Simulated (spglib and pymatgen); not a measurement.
The cell below is in an arbitrary setting: basis, origin, orientation and order of atoms are not standard.

```
CuAsPbS3
1.0
    4.00596    -3.32334    -9.94970
    7.93798     3.15252     8.10843
   -2.85402    -8.93543   -10.83715
As Cu Pb S
4 4 4 12
Direct
  0.40725   0.10826   0.61337
  0.98575   0.67216   0.59877
  0.40725   0.60326   0.60837
  0.98575   0.03936   0.46597
  0.37405   0.14446   0.42127
  0.89705   0.62146   0.89827
  0.37405   0.09006   0.86687
  0.89705   0.56706   0.34387
  0.56265   0.18336   0.03307
  0.56265   0.52816   0.87787
  0.87275   0.16226   0.20187
  0.87275   0.54926   0.08887
  0.69975   0.43946   0.92497
  0.34625   0.38446   0.72597
  0.76585   0.88566   0.53217
  0.28405   0.35706   0.48537
  0.69975   0.72626   0.71177
  0.34625   0.77626   0.61777
  0.79545   0.32706   0.16857
  0.79545   0.93526   0.27677
  0.28405   0.35446   0.98277
  0.76585   0.82586   0.97237
  0.15395   0.27206   0.25757
  0.15395   0.98526   0.47077
```

Question: Find the space group, the conventional cell and the occupied Wyckoff positions.

Answer: Orthorhombic, point group mm2, Pearson symbol oP24; the primitive cell holds 24 atoms. Sites, in one of the equivalent choices of origin:

Space group Pmn2₁ (No. 31); a = 7.7042 Å, b = 8.1691 Å, c = 8.9074 Å, α = 90.00°, β = 90.00°, γ = 90.00°

| atom | site | symmetry | x | y | z |
|---|---|---|---|---|---|
| Cu | 4b | 1 | 0.2385 | 0.2228 | 0.9303 |
| As | 2a | m.. | 0.0000 | 0.5664 | 0.0801 |
| As | 2a | m.. | 0.0000 | 0.0025 | 0.6586 |
| Pb | 2a | m.. | 0.0000 | 0.4224 | 0.5032 |
| Pb | 2a | m.. | 0.0000 | 0.0565 | 0.1931 |
| S | 2a | m.. | 0.0000 | 0.2487 | 0.7818 |
| S | 4b | 1 | 0.2246 | 0.0541 | 0.4950 |
| S | 4b | 1 | 0.2271 | 0.3934 | 0.1390 |
| S | 2a | m.. | 0.0000 | 0.7201 | 0.3000 |

Coordinates from mp-628643 of the Materials Project (computed, not measured). (spglib and pymatgen; tolerance 0.01 Å.)
